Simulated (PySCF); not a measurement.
Gas-phase reaction: 2 Cl + 2 HBr = 2 HCl + Br2

Method: PySCF energies plus ideal-gas RRHO corrections (1 bar). The comparison is the NASA 1993 polynomial table, which mixes measured and estimated data. † marks an energy on the PBE0/def2-TZVP geometry and frequencies; other levels use their own. CCSD(T) freezes the core. 6-31G* has spherical d functions here. Open shells (unrestricted): Cl (multiplicity 2); the rest are closed-shell singlets. Spin-orbit splitting is ignored; it lowers the true energy and changes the entropy of Cl. B3LYP is the form with VWN-RPA correlation. Br: all electrons, no relativistic terms. CCSD(T) isn't extrapolated to the basis-set limit.

Levels: a) M06-2X/def2-TZVP†; b) PBE/def2-TZVP†; c) CCSD(T)/def2-SVP†; d) B3LYP/6-31G*; e) LDA/def2-TZVP†.

Problem. Order the levels by the distance of their ΔH°(298 K) from the table for this reaction, closest first.

Solution. a (-2 kJ), b (-22 kJ), d (+39 kJ), c (+72 kJ), e (-91 kJ)

The table gives -323 kJ. The order holds for this reaction alone, and for the 1993 entries, some of which have been revised since.
